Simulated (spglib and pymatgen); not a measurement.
```cif
data_B4Cr2V2
_chemical_formula_sum 'V2 Cr2 B4'
_space_group_name_H-M_alt 'Amm2'
_space_group_IT_number 38
_space_group_name_Hall 'A 2 -2'
_cell_length_a 2.92809
_cell_length_b 2.97298
_cell_length_c 7.89746
_cell_angle_alpha 90.000
_cell_angle_beta 90.000
_cell_angle_gamma 90.000
loop_
_atom_site_label
_atom_site_type_symbol
_atom_site_symmetry_multiplicity
_atom_site_Wyckoff_symbol
_atom_site_fract_x
_atom_site_fract_y
_atom_site_fract_z
_atom_site_occupancy
V1 V 2 b 0.50000 0.50000 0.64781 1
Cr1 Cr 2 a 0.00000 0.00000 0.85370 1
B1 B 2 a 0.00000 0.00000 0.56275 1
B2 B 2 b 0.50000 0.50000 0.93574 1
```

List the strongest reflections for Cu Kα radiation (λ = 1.54184 Å).

Simulated powder pattern, Cu Kα, λ = 1.54184 Å (kinematic, ideal powder, no thermal factors, no anomalous dispersion; the 30 strongest lines at most, above 1 %, up to 2θ = 90°):

| 2θ (°) | I/Imax (%) | hkl |
|---|---|---|
| 22.52 | 5.5 | (002) |
| 32.17 | 39 | (011) |
| 38.27 | 82 | (102) |
| 44.94 | 100 | (111) |
| 45.97 | 23 | (004) |
| 46.05 | 61 | (013) |
| 56.19 | 14 | (104) |
| 56.26 | 16 | (113) |
| 62.48 | 15 | (020) |
| 63.55 | 14 | (200) |
| 71.70 | 2.9 | (006) |
| 73.03 | 6.1 | (211) |
| 75.50 | 18 | (115) |
| 75.69 | 18 | (122) |
| 79.91 | 6.1 | (106) |
| 80.96 | 7.3 | (024) |
| 81.92 | 7.0 | (204) |
| 81.98 | 19 | (213) |
| 88.94 | 7.2 | (124) |

Coordinates from mp-1216398 of the Materials Project (computed, not measured). By spglib and pymatgen, symprec 0.01 Å.
